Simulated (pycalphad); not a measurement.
Computed with pycalphad from the COST 507 light-alloy database (1999), at 1 atm. The data set is of 1999 and partly superseded. Not assessed as a whole: an extrapolation from subsystems, which can miss ternary compounds. Amounts are mole fractions of atoms. Diffusion is slow at the low end, where real alloys seldom reach equilibrium.

Question: Give the equilibrium state of Al-0.46Mg-2.11Cu-0.26Fe (at.%) at 725 K.

Answer: FCC_A1, fraction 0.957, with 0.48 Mg, 1.1 Cu, <0.01 Fe at.%; ALCU_THETA, fraction 0.032, with no Mg, 32.5 Cu, no Fe at.%; AL13FE4, fraction 0.011, with no Mg, no Cu, 23.6 Fe at.%.

Question: Give the equilibrium state of Al-0.46Mg-2.11Cu-0.26Fe (at.%) at 450 K.

Answer: FCC_A1, fraction 0.923, with 0.14 Mg, 0.03 Cu, <0.01 Fe at.%; ALCU_THETA, fraction 0.053, with no Mg, 33.3 Cu, no Fe at.%; SPHASE, fraction 0.013, with 25.0 Mg, 25.0 Cu, no Fe at.%; AL13FE4, fraction 0.011, with no Mg, no Cu, 23.5 Fe at.%.

Database names, with the compositions (at.%) that they take in these runs: AL13FE4: Al 76 Fe 24; ALCU_THETA: Al 67 Cu 32; SPHASE: Al 50 Mg 25 Cu 25. FCC_A1 is fcc. An entry "none" or "no" means that the model of the phase leaves that element out.
